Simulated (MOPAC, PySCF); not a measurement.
C3H4O, SMILES `C=CC=O` (C–C–C–O torsion 180°), neutral singlet in the gas phase. 

Cartesian coordinates (Å):
SMILES: O=CC=C
```xyz
8

C     -1.2060     0.1664    -0.0678
C     -0.0605    -0.2791     0.4434
C      1.2245     0.0104    -0.2096
O      2.2968    -0.3636     0.2017
H     -1.2187     0.7542    -0.9794
H     -2.1619    -0.0355     0.3972
H     -0.0214    -0.8681     1.3526
H      1.1472     0.6153    -1.1380
```
Charge 0, multiplicity 1.

All levels are single points at this geometry (B3LYP-D3(BJ)/def2-TZVP); Pople sets use spherical d functions. Orbital energies aren't observables, and empty levels follow the basis.

B3LYP-D3(BJ)/def2-TZVP in PySCF gives dipole (D) = 3.32.

Estimate the dipole (D) from each of these levels: B3LYP/3-21G in PySCF; B3LYP/6-311+G** in PySCF; B3LYP/6-31G* in PySCF; BP86/6-31G* in PySCF; PBE/6-31G* in PySCF; SVWN5/6-31G* in PySCF; HF/6-31G* in PySCF; HF/STO-3G in PySCF; AM1 in MOPAC; PM3 in MOPAC; PM6 in MOPAC; PM7 in MOPAC.


| level | dipole (D) |
|---|---|
| B3LYP/3-21G in PySCF | 2.90 |
| B3LYP/6-311+G** in PySCF | 3.46 |
| B3LYP/6-31G* in PySCF | 3.12 |
| BP86/6-31G* in PySCF | 2.98 |
| PBE/6-31G* in PySCF | 2.95 |
| SVWN5/6-31G* in PySCF | 3.02 |
| HF/6-31G* in PySCF | 3.66 |
| HF/STO-3G in PySCF | 2.00 |
| AM1 in MOPAC | 2.92 |
| PM3 in MOPAC | 2.83 |
| PM6 in MOPAC | 3.56 |
| PM7 in MOPAC | 3.34 |
